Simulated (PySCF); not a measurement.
Bonds broken one at a time in the series Al F-H. All species are isolated molecules in the gas phase. Strings in code marks are SMILES.

The highest occupied spin orbital from two functionals at the same geometries (PBE0-D3(BJ)/def2-TZVP), both in PySCF: PBE-D3(BJ)/def2-TZVP and B3LYP-D3(BJ)/def2-TZVP. B3LYP has the VWN-RPA correlation part, as in Gaussian. 

```
species                          PBE-D3(BJ)/def2-TZVP (eV)
-------------------------------  -------------------------
radical fragment (`[F][Al][F]`)                      -5.94
radical fragment (`[F][AlH]`)                        -5.07
radical fragment (`[AlH2]`)                          -4.64
```

Question: What does B3LYP-D3(BJ)/def2-TZVP give for each?

Answer: 
- radical fragment (`[F][Al][F]`): -6.80
- radical fragment (`[F][AlH]`): -5.89
- radical fragment (`[AlH2]`): -5.38
Over these rows, drawn at random from the members with no instability flagged (it was tested for open shells, ions and some series alone), PBE minus B3LYP-D3(BJ): mean +0.81 eV, from +0.74 eV to +0.87 eV.
